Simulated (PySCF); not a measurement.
Gas-phase reaction: 4 Ga(CH₃)₃ = 2 Ga₂H₆ + 3 H₂ + 3 C₄H₆ (butadiene)

Method: PySCF energies plus ideal-gas RRHO corrections (1 bar). † marks an energy on the PBE0/def2-TZVP geometry and frequencies; other levels use their own. 6-31G* has spherical d functions here. All species are closed-shell singlets. B3LYP is the form with VWN-RPA correlation. Ga: all electrons, no relativistic terms. Methyl groups turn as free rotors in Ga(CH₃)₃. Ga₂H₆: computed as isolated molecules; such fragments, hydroxides, amides, oligomers or adducts are transient or little studied in the gas. The harmonic model lacks anharmonicity and excited electronic states, which grow with temperature; levels with a mode under 35 cm⁻¹ are left out. Internal rotation in C₄H₆ (butadiene) is treated as a harmonic vibration of one conformer, which makes the entropy rough.

ΔH° and ΔS° at 298 K: B3LYP/def2-TZVP† 684 kJ, 390 J/K; BLYP/def2-TZVP† 619 kJ, 390 J/K; HF/6-31G* 737 kJ, 397 J/K; HF/def2-TZVP† 670 kJ, 390 J/K; M06-2X/def2-TZVP† 800 kJ, 390 J/K.

Q: With the heat capacities included, give log10 K (1 bar) at 600, 800, 1400, 1600, 2000 K from B3LYP/def2-TZVP†, BLYP/def2-TZVP†, HF/6-31G*, HF/def2-TZVP†, M06-2X/def2-TZVP†.

A: 
```tsv
T (K)	B3LYP/def2-TZVP†	BLYP/def2-TZVP†	HF/6-31G*	HF/def2-TZVP†	M06-2X/def2-TZVP†
600	-38.8	-33.1	-42.9	-37.5	-48.8
800	-23.5	-19.2	-26.4	-22.5	-31.0
1400	-3.3	-0.8	-4.6	-2.8	-7.6
1600	0.2	2.3	-0.9	0.6	-3.6
2000	5.0	6.7	4.4	5.4	2.0
```
